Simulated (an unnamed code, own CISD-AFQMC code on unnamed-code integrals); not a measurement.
HBCl, SMILES `[BH-]Cl` (excited triplet) (charge -1, multiplicity 3). This triplet is an excited state, 0.54 eV above the relaxed singlet at the level composite: frozen-core CCSD(T) with HF/aug-cc-pVQZ and the correlation energy extrapolated as X^-3 from aug-cc-pVTZ and aug-cc-pVQZ, plus CCSDT(Q) minus CCSD(T) in aug-cc-pVDZ // B3LYP-D3(BJ)/def2-TZVPD (unnamed code).

Cartesian coordinates (Å):
SMILES: Cl[BH-]
```xyz
3

B     -0.2891     0.4595     0.0000
Cl     1.4787    -0.1239     0.0000
H     -1.1896    -0.3356     0.0000
```
Charge -1, spin multiplicity 3.

Frozen-core correlation energies in aug-cc-pVDZ at a geometry from B3LYP-D3(BJ)/def2-TZVPD, on an HF energy of -484.72926 Ha (<S^2> = 2.01). Wave-function levels are from the unnamed code, the walk from an own CISD-AFQMC code on the unnamed code integrals (time step 0.005/Ha, trial state from CCSD amplitudes, largest double 0.03).

```json
[
 {"level": "MP2", "correlation energy (mHa)": "-222.8"},
 {"level": "CCSD", "correlation energy (mHa)": "-247.8"},
 {"level": "CCSD(T)", "correlation energy (mHa)": "-255.3"},
 {"level": "CCSDT(Q)", "correlation energy (mHa)": "-256.7"}
]
```

Problem. What correlation energy does phaseless AFQMC give, and where does it lie among these levels?

Solution. -256.3 ± 0.2 mHa (one standard error). AFQMC minus each level: MP2 -33.5 mHa, CCSD -8.5 mHa, CCSD(T) -1.0 mHa, CCSDT(Q) +0.4 mHa.
